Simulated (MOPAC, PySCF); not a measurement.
Br₄Ge, SMILES `[Br][Ge]([Br])([Br])[Br]`, neutral singlet in the gas phase. 

Z-matrix (Å, degrees):
```
Ge
Br 1 2.2836
Br 1 2.2836 2 109.47
Br 1 2.2836 2 109.47 3 -120.00
Br 1 2.2836 2 109.47 4 -120.00
```
Charge 0, spin multiplicity 1.

All levels are single points at this geometry (PBE0-D3(BJ)/def2-SVP); Pople sets use spherical d functions. Orbital energies aren't observables, and empty levels follow the basis.

PBE/6-31G* in PySCF gives gap (eV) = 3.64.

Task: Estimate the gap (eV) from each of these levels: PBE-D3(BJ)/def2-TZVP in PySCF; PBE0-D3(BJ)/def2-TZVP in PySCF; B3LYP/3-21G in PySCF; M06-2X/6-31G* in PySCF; HF/STO-3G in PySCF; AM1 in MOPAC; PM3 in MOPAC; PM6 in MOPAC.

Result: 
```json
[
 {"level": "PBE-D3(BJ)/def2-TZVP in PySCF", "gap (eV)": "3.76"},
 {"level": "PBE0-D3(BJ)/def2-TZVP in PySCF", "gap (eV)": "5.91"},
 {"level": "B3LYP/3-21G in PySCF", "gap (eV)": "5.37"},
 {"level": "M06-2X/6-31G* in PySCF", "gap (eV)": "8.18"},
 {"level": "HF/STO-3G in PySCF", "gap (eV)": "14.55"},
 {"level": "AM1 in MOPAC", "gap (eV)": "8.84"},
 {"level": "PM3 in MOPAC", "gap (eV)": "9.04"},
 {"level": "PM6 in MOPAC", "gap (eV)": "8.84"}
]
```
